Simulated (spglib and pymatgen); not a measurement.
HfGa5Co structure problem

The cell below is in an arbitrary setting: basis, origin, orientation and order of atoms are not standard.

```cif
data_CoGa5Hf
_chemical_formula_sum 'Co1 Ga5 Hf1'
_space_group_name_H-M_alt 'P 1'
_space_group_IT_number 1
_cell_length_a 5.79286
_cell_length_b 7.70331
_cell_length_c 8.72465
_cell_angle_alpha 151.999
_cell_angle_beta 131.603
_cell_angle_gamma 67.914
loop_
_space_group_symop_operation_xyz
  'x, y, z'
loop_
_atom_site_label
_atom_site_type_symbol
_atom_site_fract_x
_atom_site_fract_y
_atom_site_fract_z
_atom_site_occupancy
Co1 Co 0.79867 0.15601 0.90021 1
Ga1 Ga 0.49515 0.65601 0.59669 1
Ga2 Ga 0.99515 0.65601 0.59669 1
Ga3 Ga 0.79867 0.15601 0.40021 1
Ga4 Ga 0.10219 0.65601 0.20373 1
Ga5 Ga 0.60219 0.65601 0.20373 1
Hf1 Hf 0.29867 0.15601 0.40021 1
```

What is the symmetry of this crystal? Give space group, standard cell and sites.

Tetragonal, point group 4/mmm, Pearson symbol tP7; the primitive cell holds 7 atoms. Sites, in one of the equivalent choices of origin:

Space group P4/mmm (No. 123); a = b = 4.096 Å, c = 6.524 Å, α = β = γ = 90.00°

```json
[
 {"atom": "Hf", "site": "1a", "symmetry": "4/mmm", "x": "0.0000", "y": "0.0000", "z": "0.0000"},
 {"atom": "Ga", "site": "4i", "symmetry": "2mm.", "x": "0.0000", "y": "0.5000", "z": "0.3035"},
 {"atom": "Ga", "site": "1c", "symmetry": "4/mmm", "x": "0.5000", "y": "0.5000", "z": "0.0000"},
 {"atom": "Co", "site": "1b", "symmetry": "4/mmm", "x": "0.0000", "y": "0.0000", "z": "0.5000"}
]
```

Structure: Materials Project mp-1025193, relaxed with DFT. By spglib and pymatgen, symprec 0.01 Å.
